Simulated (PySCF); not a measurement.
Gas-phase reaction: Na2 + 2 HI → Na2I2 + 2 H

Method: PySCF energies plus ideal-gas RRHO corrections (1 bar). † marks an energy on the PBE0/def2-TZVP geometry and frequencies. CCSD(T) freezes the core. Open shells (unrestricted): H (multiplicity 2); the rest are closed-shell singlets. For Na the outer core is correlated in a valence basis, which is rough. I: scalar-relativistic def2 core potential, no spin-orbit coupling. CCSD(T) isn't extrapolated to the basis-set limit.

CCSD(T)/def2-TZVPP† gives ΔH°(298 K) = -88 kJ.

**Question.** What do r2SCAN/def2-TZVP†, PBE/def2-TZVP†, BLYP/def2-TZVP† give?

**Answer.** r2SCAN/def2-TZVP†: -124 kJ; PBE/def2-TZVP†: -70 kJ; BLYP/def2-TZVP†: -42 kJ. For scale, ΔH°(298 K) is -88 kJ at this level, -107 kJ at ωB97M-V/def2-TZVP†, and runs from -211 to 74 kJ over the 18 levels computed.
